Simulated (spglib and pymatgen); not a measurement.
Total pair distribution g(r) of the ideal crystal, all pairs weighted alike, broadened by a Gaussian of σ = 0.08 Å:

(r (Å), g(r)): (2.2, 0.00); (2.3, 0.01); (2.4, 0.22); (2.5, 1.47); (2.6, 2.25); (2.7, 1.06); (2.8, 0.45); (2.9, 0.88); (3.0, 2.86); (3.1, 4.35); (3.2, 3.67); (3.3, 1.54); (3.4, 0.27); (3.5, 0.27); (3.6, 0.46); (3.7, 0.41); (3.8, 0.56); (3.9, 0.78); (4.0, 0.52); (4.1, 0.21); (4.2, 0.29); (4.3, 0.98); (4.4, 2.01); (4.5, 1.55); (4.6, 0.33); (4.7, 0.07); (4.8, 0.28); (4.9, 0.74); (5.0, 0.92); (5.1, 0.85); (5.2, 0.81); (5.3, 1.05); (5.4, 1.96); (5.5, 2.27); (5.6, 2.19); (5.7, 1.95); (5.8, 1.02); (5.9, 0.31); (6.0, 0.27)

Q: Which structure gives this pair distribution?
A. Tb2Si3Pd, P6₃/mmc (No. 194), a = b = 8.2298 Å, c = 7.9304 Å, α = β = 90.00°, γ = 120.00°
B. TbGePd, Imm2 (No. 44), a = 4.4265 Å, b = 21.1751 Å, c = 7.6466 Å, α = β = γ = 90.00°
C. Tb4CdPd, F-43m (No. 216), a = b = c = 13.7051 Å, α = β = γ = 90.00°
D. Tb3NiGe2, Pnma (No. 62), a = 11.4199 Å, b = 4.1856 Å, c = 11.2758 Å, α = β = γ = 90.00°

A: B, TbGePd, Imm2 (No. 44), a = 4.4265 Å, b = 21.1751 Å, c = 7.6466 Å, α = β = γ = 90.00°

Other candidates: Tb4CdPd, DFT-relaxed, Materials Project mp-1208476; Tb3NiGe2, DFT-relaxed, Materials Project mp-1191273; Tb2Si3Pd, DFT-relaxed, Materials Project mp-1208531.

Structure: Materials Project mp-1189420, relaxed with DFT. Analysis: spglib and pymatgen, 0.01 Å.
